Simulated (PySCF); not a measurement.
Gas-phase reaction: SnH₂F₂ + 2 SnF₂ → SnH₂ + 2 SnF₃

Energies from PySCF, thermal terms from the rigid-rotor harmonic-oscillator model, ideal gas at 1 bar. † marks an energy on the PBE0/def2-TZVP geometry and frequencies. CCSD(T) freezes the core. Open shells (unrestricted): SnF₃ (multiplicity 2); the rest are closed-shell singlets. Sn: scalar-relativistic def2 core potential, no spin-orbit coupling. SnH₂F₂, SnH₂, SnF₃: computed as isolated molecules; such fragments, hydroxides, amides, oligomers or adducts are transient or little studied in the gas. CCSD(T) isn't extrapolated to the basis-set limit.

| level | ΔH°(298 K), kJ |
|---|---|
| CCSD(T)/def2-SVP† | 346 |
| HF/def2-TZVP† | ? |
| M06-2X/def2-TZVP† | ? |
| PBE/def2-TZVP† | ? |
| PBE0/def2-QZVP† | 353 |
| PBE0/def2-SVP† | 347 |

Fill in the missing entries.


- HF/def2-TZVP†, ΔH°(298 K), kJ: 298
- M06-2X/def2-TZVP†, ΔH°(298 K), kJ: 337
- PBE/def2-TZVP†, ΔH°(298 K), kJ: 350
